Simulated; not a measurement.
Rows from a G0W0 calculation on KMgH3 (Pm-3m) (G0W0 on r2SCAN, plane waves, PAW; 4×4×4 mesh, 418 empty bands, screening to 200 eV), in eV. Spin-orbit coupling is left out.

```tsv
row	k	band	start	Σx	Σc at the solution	Vxc
A	(-0.500, -0.500, -0.500)	c1	5.840	-5.416	-3.288	-9.226
B	(0.000, 0.000, -0.500)	v1	2.729	-14.847	1.737	-11.723
C	(0.000, 0.000, -0.500)	c1	8.800	-4.560	-3.781	-9.155
D	(0.000, 0.000, -0.500)	v2	0.040	-14.677	2.520	-10.684
E	(-0.500, -0.500, -0.500)	v1	0.672	-14.958	2.374	-11.118
F	(-0.500, -0.500, -0.500)	c2	9.059	-4.179	-3.700	-8.390
```

**Question.** Work out each quasiparticle level and how far it moved.

The quasiparticle equation reads E = start + Σx + Σc(E) − Vxc.

```tsv
row	E (eV)	shift (eV)
A	6.362	+0.522
B	1.343	−1.386
C	9.614	+0.814
D	-1.433	−1.472
E	-0.794	−1.466
F	9.570	+0.511
```

The gap over the computed points goes from 3.11 eV to 5.02 eV.

Limits: not at the basis limit; coarse k mesh.

Cost of the run (G0W0, r2SCAN, KMgH3, 5 atoms, k-mesh 4×4×4, cutoff 500 eV, 418 empty bands, screening cutoff 200 eV, contour deformation): 11 s of wall time on 1 × NVIDIA H100 80GB HBM3 (shared by up to 3 runs) with 3 threads of AMD EPYC 7R13 (Zen 3), shared host.

[Paths, hosts, dates, memory and timing lines, banners, echoed tables and standing remarks are left out of the program output.]

[Logs are printed without paths, hosts, clocks, repeated set-up lines and the standing remarks that a program may print on its own settings, such as how far it seeks lower states.]

[Runs of the session that timed out or met a known fault of the program may be left out.]

[Cells called generated may have been cut or substituted from an entry of the Crystallography Open Database or the Materials Project.]

[Hosts, paths, dates, database ids (printed as entryN), source tags and the programs' standing remarks are cut or masked in the printed files.]
